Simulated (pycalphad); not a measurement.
Freezing of Ce-Al alloys with rising Al

Source of the numbers: pycalphad with the COST 507 light-alloy database (1999); pressure 1 atm. The database dates from 1999; later assessments differ in places, in temperatures and in the compounds included. Amounts are mole fractions of atoms.

Scheil-Gulliver runs (no diffusion in the solid, steps of 4 K) beside full equilibrium.

| alloy | liquidus (K) | Scheil, half solid (K) | Scheil, 80 % solid (K) | Scheil, invariant end (K) | liquid left at that end | equilibrium solidus (K) |
|---|---|---|---|---|---|---|
| Ce-32.05Al (at.%) | 1025 | at the invariant end | at the invariant end | 941 | 0.86 | 941 |
| Ce-48.08Al (at.%) | 1528 | 1053 | at the invariant end | 941 | 0.40 | 941 |
| Ce-96.15Al (at.%) | 977 | at the invariant end | at the invariant end | 897 | 0.96 | 897 |
